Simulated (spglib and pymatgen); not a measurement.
# Pr(CoB)4 in P4₂/n

Space group P4₂/n, origin choice 1 (No. 86); a = 7.051 Å, b = 7.051 Å, c = 3.768 Å, α = 90.00°, β = 90.00°, γ = 90.00°

```tsv
atom	site	symmetry	x	y	z
Pr	2b	-4..	0.0000	0.0000	0.5000
Co	8g	1	0.1152	0.6422	0.1053
B	8g	1	0.1612	0.2969	0.1030
```

In the conventional cell, repeated periodically, the Pr atom at (0.0000, 0.0000, 0.5000) of the first cell is replaced by Sc; no atom relaxes.

Problem. What space group results, and how do the sites split?

Solution. Tetragonal, point group -4 (order 4, from 8), Pearson symbol tP18. Sites in one of the equivalent settings:

Space group P-4 (No. 81); a = 7.051 Å, b = 7.051 Å, c = 3.768 Å, α = 90.00°, β = 90.00°, γ = 90.00°

```tsv
atom	site	symmetry	x	y	z
Pr	1c	-4..	0.5000	0.5000	0.0000
Sc	1b	-4..	0.0000	0.0000	0.5000
Co	4h	1	0.1152	0.6422	0.1053
Co	4h	1	0.1422	0.3848	0.6053
B	4h	1	0.1612	0.2969	0.1030
B	4h	1	0.3388	0.2031	0.3970
```

Structure: Materials Project mp-975663, relaxed with DFT. (spglib and pymatgen; tolerance 0.01 Å.)
